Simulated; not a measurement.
## Decaying states in the gap of ScSBr

A new crystal, ScSBr: structure, gap and complex bands. It is built by putting Br for F, Sc for Y in the YSF structure of space group P4/nmm, with the volume rescaled by atomic radii. The parent structure comes from the Materials Project.

Main program and level: unnamed code; PBEsol DFT, plane waves, PAW files, in the first sound run; inputs show where later runs differ.

Report form: the programs' logs are mostly left out.

The structure was built from a prototype and need not be the compound's stable phase.

## (1) Starting point

It takes space group P4/nmm (No. 129, tetragonal). The conventional cell has a = 3.943 Å, b = 3.943 Å, c = 7.135 Å, α = 90.00°, β = 90.00°, γ = 90.00°. Nearest to Sc lie 4 Br at 2.55 Å and 5 S at 2.93 to 2.98 Å. S has 5 Sc at 2.93 to 2.98 Å nearest. Nearest to Br lie 4 Sc at 2.55 Å and 4 Br at 2.79 Å. It derives from YSF. Br for F, Sc for Y in the YSF structure of space group P4/nmm. Farther neighbours and most contacts between anions are not listed.

## (2) Cell and atoms at rest

The substituted atoms don't fit the parent's cell, so cell and atoms relax together. A small smearing keeps the run stable in case the gap closes on the way.

Contents of input.yaml:

```yaml
crystal:
  lattice:
    - [3.9434144409, 0.0, 0.0]
    - [0.0, 3.9434144409, 0.0]
    - [0.0, 0.0, 7.1350343081]
  atoms:
    - { symbol: Sc, position: [0.0, 0.5, 0.22722802] }
    - { symbol: Sc, position: [0.5, 0.0, 0.77277198] }
    - { symbol: S, position: [0.0, 0.5, 0.64556719] }
    - { symbol: S, position: [0.5, 0.0, 0.35443281] }
    - { symbol: Br, position: [0.0, 0.0, 0.0] }
    - { symbol: Br, position: [0.5, 0.5, 0.0] }
kpoints:
  mp_grid: { grid: [6, 6, 4] }
scf:
  occupations: { method: gaussian, width: 0.03 }
hamiltonian:
  xc: pbesol
output:
  forces: true
  stress: true
relax:
  f_tol: 0.02
  max_steps: 60
  cell: {}
```

Run with:

```bash
$ dft run input.yaml --threads 2 --pin off --max-ram 4096MiB --backend cpu --events-out ev --progress --plain --runs-dir out
```

The job ended after 23 s (2 threads of Arm Neoverse V2, shared host; peak memory 0.44 GiB).

Relaxation path:

| step | energy less that of the first step (eV) | largest force component (eV/Å) | pressure (GPa) | volume (Å³) |
| --- | --- | --- | --- | --- |
| 1 | 0.0000 | 4.1770 | 12.33 | 110.95 |
| 2 | -1.4153 | 1.5864 | 3.72 | 115.72 |
| 3 | -1.7275 | 1.5134 | 5.49 | 116.53 |
| 4 | -1.9176 | 0.5417 | 0.40 | 121.13 |
| 5 | -1.9592 | 0.3004 | 0.16 | 122.05 |
| 6 | -1.9623 | 0.1796 | 0.01 | 122.20 |
| 7 | -1.9673 | 0.0040 | 0.00 | 122.37 |
| 8 | -1.9674 | 0.0003 | 0.00 | 122.41 |
| 9* | -1.9686 | 0.0003 | 0.01 | 122.41 |

Relaxation steps marked * repeat the geometry before them on a plane-wave basis chosen anew for their cell, so energy and pressure can jump there.

Forces are held to the 16 operations that the run works with; a distortion that breaks them can't arise in this run.

| conventional cell, symmetrised | before | after | change |
| --- | --- | --- | --- |
| a (Å) | 3.943 | 4.223 | +7.1 % |
| b (Å) | 3.943 | 4.223 | +7.1 % |
| c (Å) | 7.135 | 6.865 | -3.8 % |
| volume (Å³/atom) | 18.49 | 20.40 | +10.3 % |

The atoms that moved most (Å, as changes of fractional coordinates times the final cell):

| atom | dx | dy | dz | length |
| --- | --- | --- | --- | --- |
| Sc2 | 0.000 | 0.000 | -0.323 | 0.323 |
| Sc1 | 0.000 | 0.000 | 0.323 | 0.323 |
| S3 | 0.000 | 0.000 | -0.101 | 0.101 |
| S4 | 0.000 | 0.000 | 0.101 | 0.101 |

Final coordinates:

```xyz
6
Lattice="4.2226 0.0000 0.0000 0.0000 4.2226 0.0000 0.0000 0.0000 6.8652" Properties=species:S:1:pos:R:3 pbc="T T T"
Sc    0.0000    2.1113    1.8830
Sc    2.1113    0.0000    4.9822
S     0.0000    2.1113    4.3307
S     2.1113    0.0000    2.5345
Br    0.0000    0.0000    0.0000
Br    2.1113    2.1113    0.0000
```

This step gave:

```
free energy  : -11473.6312 eV
Fermi energy : 8.739 eV
pressure     : 0.01243 GPa
```

The largest force component on a free atom ends at 3.4e-4 eV/Å.

## (3) Band edges

The energy window and the wavevectors of the next steps follow from the band edges, so these are searched first, off the mesh as well.

Contents of input.yaml:

```yaml
crystal:
  lattice:
    - [4.2226384362, 0.0, 0.0]
    - [0.0, 4.2226384362, 0.0]
    - [0.0, 0.0, 6.8652266938]
  atoms:
    - { symbol: Sc, position: [0.0, 0.5, 0.2742797143] }
    - { symbol: Sc, position: [0.5, 0.0, 0.7257202857] }
    - { symbol: S, position: [0.0, 0.5, 0.6308145973] }
    - { symbol: S, position: [0.5, 0.0, 0.3691854027] }
    - { symbol: Br, position: [0.0, 0.0, 0.0] }
    - { symbol: Br, position: [0.5, 0.5, 0.0] }
kpoints:
  mp_grid: { grid: [6, 6, 4] }
  band_path: { path: [VBM, CBM], npoints: 30 }
scf:
  occupations: { method: fixed }
hamiltonian:
  xc: pbesol
output:
  eigenvalues: true
  write_potential: true
  write_density: true
  volumetric_format: npy
```

Run time: 11 s. Hardware: 2 threads; peak memory 0.4 GiB.

This step gave:

| Item | Value |
| --- | --- |
| free energy | -11473.6313 eV |
| Fermi energy | 8.370 eV |
| gap on the k-mesh | 0.7372 eV |
| gap on path | 0.7365 eV, by band count; negative where bands overlap |
| direct gap on path | 1.349 eV |
| edge places on path | 0, 0.6850 1/A along the path |

The electronic bands at the labelled points (eV, zero at the Fermi level (highest filled level under fixed occupations); v1 is the highest filled band, c1 the lowest empty one):

| point | v4 | v3 | v2 | v1 | c1 | c2 | c3 | c4 |
| --- | --- | --- | --- | --- | --- | --- | --- | --- |
| VBM | -1.69 | -0.97 | -0.64 | 0.00 | 1.94 | 1.99 | 2.05 | 2.17 |
| halfway | -1.79 | -0.98 | -0.88 | -0.28 | 1.32 | 1.62 | 1.82 | 2.04 |
| CBM | -1.14 | -0.65 | -0.65 | -0.61 | 0.74 | 1.38 | 1.57 | 1.71 |

The searched edges give 0.736 eV, as on the mesh.

## (4) Complex bands

This step: PBEsol DFT, plane waves, PAW files; complex bands by layer matching along the plane's normal.

The same crystal is laid in a cell whose first two vectors span the (001) plane (indices of the standard conventional cell, whose axes can be ordered otherwise than in the bulk input). At fixed energy and wavevector in the plane the solver finds all kz, real and complex. A few wavevectors are listed, (0, 0), (0.3255, 0.3255) and (0.5, 0) in units of the plane's reciprocal vectors; the slowest state needn't be among them.

Contents of input.yaml:

```yaml
crystal:
  lattice:
    - [4.222638436, 0.0, 0.0]
    - [0.0, 4.222638436, 0.0]
    - [0.0, 0.0, 6.865226694]
  atoms:
    - { symbol: Sc, position: [0.0, 0.5, 0.2742797143] }
    - { symbol: Sc, position: [0.5, 0.0, 0.7257202857] }
    - { symbol: S, position: [0.0, 0.5, 0.6308145973] }
    - { symbol: S, position: [0.5, 0.0, 0.3691854027] }
    - { symbol: Br, position: [0.0, 0.0, 0.0] }
    - { symbol: Br, position: [0.5, 0.5, 0.0] }
kpoints:
  mp_grid: { grid: [6, 6, 4] }
scf:
  occupations: { method: fixed }
hamiltonian:
  xc: pbesol
output:
  eigenvalues: true
  transmission:
    leads: [[0, 0]]
    kpoints: [[0.0, 0.0], [0.3255, 0.3255], [0.5, 0.0]]
    e_range: [-1.0, 1.74]
    de: 0.05
```

It took 29 s on 2 threads; peak memory 0.5 GiB; 44 s of CPU time.

This step gave:

```
level to which the leads are filled                       : 0.3686 eV from the Fermi level
decay constant at the filling level, zone centre          : 0.2538 Å⁻¹
decay constant at the filling level, slowest listed point : 0.1876 Å⁻¹
```

K parallel (0, 0); values up to 1.5 1/Å, a degenerate pair printed once or twice; energies at which all values exceed this have no row. Im kz of the slowest decaying states against energy, zero at the highest filled level on the SCF mesh:

| energy (eV) | decay 1 (Å⁻¹) | decay 2 (Å⁻¹) | decay 3 (Å⁻¹) | decay 4 (Å⁻¹) |
| --- | --- | --- | --- | --- |
| -1.000 | 0.344 | 0.400 | 0.471 | 0.835 |
| -0.800 | 0.139 | 0.228 | 0.395 | 0.453 |
| -0.600 | 0.0338 | 0.280 | 0.387 | 0.432 |
| -0.400 | 0.142 | 0.350 | 0.377 | 0.407 |
| -0.200 | 0.145 | 0.194 | 0.364 | 0.378 |
| 0.000 | 0.208 | 0.234 | 0.343 | 0.346 |
| 0.200 | 0.240 | 0.278 | 0.300 | 0.315 |
| 0.400 | 0.244 | 0.257 | 0.299 | 0.442 |
| 0.600 | 0.160 | 0.265 | 0.298 | 0.445 |
| 0.800 | 0.267 | 0.294 | 0.443 | 0.475 |
| 1.000 | 0.262 | 0.284 | 0.414 | 0.437 |
| 1.200 | 0.250 | 0.260 | 0.355 | 0.386 |
| 1.400 | 0.0861 | 0.201 | 0.231 | 0.319 |
| 1.600 | 0.0379 | 0.0783 | 0.136 | 0.202 |

K parallel (0, 0). The Re kz of states that move upwards by energy, zero at the highest filled level on the SCF mesh:

| energy (eV) | channel 1 (Å⁻¹) | channel 2 (Å⁻¹) | channel 3 (Å⁻¹) |
| --- | --- | --- | --- |
| -1.00 | -0.208 | 0.213 | 0.213 |
| -0.85 | -0.159 | - | - |
| -0.75 | -0.120 | - | - |
| -0.60 | 0.135 | 0.135 | - |
| -0.50 | 0.240 | 0.240 | - |
| -0.35 | 0.390 | 0.390 | - |
| -0.25 | - | - | - |
| -0.10 | - | - | - |
| 0.00 | - | - | - |
| 0.05 | - | - | - |
| 0.15 | - | - | - |
| 0.30 | - | - | - |
| 0.40 | - | - | - |
| 0.55 | - | - | - |
| 0.65 | - | - | - |
| 0.80 | 0.112 | - | - |
| 0.95 | 0.214 | - | - |
| 1.05 | 0.266 | - | - |
| 1.20 | 0.345 | - | - |
| 1.30 | 0.421 | - | - |
| 1.45 | 0.253 | - | - |
| 1.55 | 0.443 | - | - |
| 1.70 | -0.296 | 0.286 | - |

K parallel (0.3255, 0.3255); values up to 1.5 1/Å, a degenerate pair printed once or twice; energies at which all values exceed this have no row. Im kz of the slowest decaying states against energy, zero at the highest filled level on the SCF mesh:

| energy (eV) | decay 1 (Å⁻¹) | decay 2 (Å⁻¹) | decay 3 (Å⁻¹) | decay 4 (Å⁻¹) |
| --- | --- | --- | --- | --- |
| -1.000 | 0.0567 | 0.243 | 0.581 | 0.780 |
| -0.800 | 0.135 | 0.281 | 0.513 | 0.759 |
| -0.600 | 0.187 | 0.254 | 0.308 | 0.737 |
| -0.400 | 0.203 | 0.220 | 0.321 | 0.326 |
| -0.200 | 0.243 | 0.340 | 0.547 | 0.692 |
| 0.000 | 0.259 | 0.348 | 0.653 | 0.668 |
| 0.200 | 0.151 | 0.270 | 0.354 | 0.643 |
| 0.400 | 0.197 | 0.277 | 0.355 | 0.618 |
| 0.600 | 0.224 | 0.280 | 0.354 | 0.591 |
| 0.800 | 0.239 | 0.279 | 0.348 | 0.563 |
| 1.000 | 0.246 | 0.274 | 0.339 | 0.534 |
| 1.200 | 0.245 | 0.264 | 0.324 | 0.503 |
| 1.400 | 0.235 | 0.249 | 0.302 | 0.473 |
| 1.600 | 0.212 | 0.226 | 0.267 | 0.442 |

K parallel (0.5, 0); values up to 1.5 1/Å, a degenerate pair printed once or twice; energies at which all values exceed this have no row. Table of Im kz of the slowest decaying states by energy, zero at the highest filled level on the SCF mesh:

| energy (eV) | decay 1 (Å⁻¹) | decay 2 (Å⁻¹) | decay 3 (Å⁻¹) | decay 4 (Å⁻¹) |
| --- | --- | --- | --- | --- |
| -1.00 | 0.331 | 0.775 | - | - |
| -0.90 | 0.343 | 0.765 | - | - |
| -0.80 | 0.0842 | 0.352 | 0.755 | - |
| -0.70 | 0.160 | 0.360 | 0.745 | - |
| -0.55 | 0.230 | 0.368 | 0.728 | - |
| -0.45 | 0.267 | 0.371 | 0.715 | - |
| -0.35 | 0.300 | 0.374 | 0.702 | - |
| -0.25 | 0.331 | 0.375 | 0.688 | - |
| -0.15 | 0.361 | 0.375 | 0.672 | - |
| -0.05 | 0.374 | 0.391 | 0.656 | - |
| 0.00 | 0.373 | 0.406 | 0.647 | - |
| 0.10 | 0.371 | 0.437 | 0.627 | - |
| 0.20 | 0.368 | 0.469 | 0.606 | - |
| 0.30 | 0.364 | 0.500 | 0.584 | - |
| 0.40 | 0.358 | 0.525 | 0.564 | - |
| 0.50 | 0.352 | 0.542 | 0.547 | - |
| 0.60 | 0.345 | 0.532 | 0.553 | - |
| 0.75 | 0.332 | 0.512 | 0.561 | - |
| 0.85 | 0.322 | 0.498 | 0.563 | 1.50 |
| 0.95 | 0.310 | 0.484 | 0.563 | 1.49 |
| 1.05 | 0.297 | 0.469 | 0.562 | 1.48 |
| 1.15 | 0.282 | 0.454 | 0.559 | 1.47 |
| 1.25 | 0.265 | 0.437 | 0.554 | 1.46 |
| 1.40 | 0.234 | 0.408 | 0.546 | 1.45 |
| 1.50 | 0.209 | 0.385 | 0.539 | 1.44 |
| 1.60 | 0.177 | 0.346 | 0.371 | 0.531 |
| 1.70 | 0.135 | 0.259 | 0.393 | 0.521 |

At the listed wavevectors the last open channel is at +0.00 eV and the next at +0.75 eV on the grid. At +0.35 eV, the grid energy nearest the filling level (the middle of the gap on the SCF mesh), the slowest state at the listed wavevectors decays with κ = 0.188 Å⁻¹, its amplitude falling by e over 5.3 Å. Through 1 nm of this crystal that state's transmission falls by exp(−2 × 0.188 Å⁻¹ × 10 Å) = 0.023.

## (5) Decay over the two-dimensional zone

The listed points could miss the slowest state, so one energy near mid-gap is solved on a mesh of 8×8.

Edit input.yaml of step 4 so:

```diff
@@ -20,6 +20,2 @@
   eigenvalues: true
-  transmission:
-    leads: [[0, 0]]
-    kpoints: [[0.0, 0.0], [0.3255, 0.3255], [0.5, 0.0]]
-    e_range: [-1.0, 1.74]
-    de: 0.05
+  transmission: { leads: [[0, 0]], kmesh: [8, 8], e_range: [0.37, 0.38], de: 0.05 }
```

Run time: 13 s. Hardware: 2 threads; peak memory 0.56 GiB; 25 s of CPU time.

Numbers from this step:

| Quantity | Value |
| --- | --- |
| least decay constant on the mesh | 0.195 Å⁻¹ |

Slowest decay constant (1/Å; 0 where a channel is open) over k1 and k2. At 0.3700 eV from the Fermi level.

Values, 8 rows by 8 columns:
```
0.226 0.195 0.246 0.350 0.332 0.350 0.246 0.195
0.281 0.246 0.221 0.347 0.305 0.347 0.221 0.246
0.356 0.350 0.347 0.280 0.275 0.280 0.347 0.350
0.360 0.332 0.305 0.275 0.254 0.275 0.305 0.332
0.356 0.350 0.347 0.280 0.275 0.280 0.347 0.350
0.281 0.246 0.221 0.347 0.305 0.347 0.221 0.246
0.226 0.195 0.246 0.350 0.332 0.350 0.246 0.195
0.218 0.226 0.281 0.356 0.360 0.356 0.281 0.226
```
Columns: k1 (b1) from -0.5 to 0.375; rows upwards: k2 (b2) from -0.5 to 0.375.

The least value on the mesh is 0.195 Å⁻¹ at +0.37 eV. At that energy the listed points give about 0.191 Å⁻¹ by interpolation, so the mesh holds no clearly slower state.

## (6) Band edges at another level, cutoff 1061.24 eV

This step: PBEsol DFT, plane waves, norm-conserving files.

The edges again with norm-conserving files, at the same atoms. Against that run the cutoff is 1061 eV against 420.

Edit input.yaml of step 5 so:

```diff
@@ -2,5 +2,5 @@
   lattice:
-    - [4.222638436, 0.0, 0.0]
-    - [0.0, 4.222638436, 0.0]
-    - [0.0, 0.0, 6.865226694]
+    - [4.2226384362, 0.0, 0.0]
+    - [0.0, 4.2226384362, 0.0]
+    - [0.0, 0.0, 6.8652266938]
   atoms:
@@ -14,2 +14,3 @@
   mp_grid: { grid: [6, 6, 4] }
+  band_path: { path: [VBM, CBM], npoints: 30 }
 scf:
@@ -18,4 +19,4 @@
   xc: pbesol
+  pseudopotentials: { kind: nc }
 output:
   eigenvalues: true
-  transmission: { leads: [[0, 0]], kmesh: [8, 8], e_range: [0.37, 0.38], de: 0.05 }
```

Elapsed: 43 s, on 2 threads; peak memory 0.65 GiB; 86 s of CPU time.

This step gave:

- free energy: -4093.0876 eV
- Fermi energy: 8.380 eV
- gap on the k-mesh: 0.7402 eV
- gap on path: 0.7395 eV, by band count; negative where bands overlap

Electronic bands along the path, in eV, zero at the Fermi level (highest filled level under fixed occupations); v1 is the highest filled band, c1 the lowest empty one:

| point | v4 | v3 | v2 | v1 | c1 | c2 | c3 | c4 |
| --- | --- | --- | --- | --- | --- | --- | --- | --- |
| VBM | -1.69 | -0.97 | -0.64 | 0.00 | 1.94 | 2.00 | 2.06 | 2.18 |
| halfway | -1.79 | -0.98 | -0.88 | -0.28 | 1.32 | 1.62 | 1.83 | 2.05 |
| CBM | -1.14 | -0.65 | -0.65 | -0.61 | 0.74 | 1.39 | 1.57 | 1.71 |

The searched edges give 0.739 eV, as on the mesh.

## (7) Complex bands at another level, cutoff 1061.24 eV

This step: PBEsol DFT, plane waves, norm-conserving files; complex bands by layer matching along the plane's normal.

The complex bands at that level, over its own gap, at (0, 0) and (0.3255, 0.3255).

Edit input.yaml of step 6 so:

```diff
@@ -2,5 +2,5 @@
   lattice:
-    - [4.2226384362, 0.0, 0.0]
-    - [0.0, 4.2226384362, 0.0]
-    - [0.0, 0.0, 6.8652266938]
+    - [4.222638436, 0.0, 0.0]
+    - [0.0, 4.222638436, 0.0]
+    - [0.0, 0.0, 6.865226694]
   atoms:
@@ -14,3 +14,2 @@
   mp_grid: { grid: [6, 6, 4] }
-  band_path: { path: [VBM, CBM], npoints: 30 }
 scf:
@@ -22 +21,6 @@
   eigenvalues: true
+  transmission:
+    leads: [[0, 0]]
+    kpoints: [[0.0, 0.0], [0.3255, 0.3255]]
+    e_range: [-1.0, 1.74]
+    de: 0.05
```

Elapsed: 3 min, on 2 threads; peak memory 2 GiB; 5.8 min of CPU time.

This step gave:

```yaml
level_to_which_the_leads_are_filled: 0.3701 eV from the Fermi level
decay_constant_at_the_filling_level_zone_centre: 0.254 Å⁻¹
decay_constant_at_the_filling_level_slowest_listed_point: 0.1879 Å⁻¹
```

[end of part 1 of 2]

[Logs are printed without paths, hosts, clocks, repeated set-up lines and the standing remarks that a program may print on its own settings, such as how far it seeks lower states.]

[Hosts, paths, dates, database ids (printed as entryN), source tags and the programs' standing remarks are cut or masked in the printed files.]

[New means built here by substitution; the compound itself may be known and measured.]
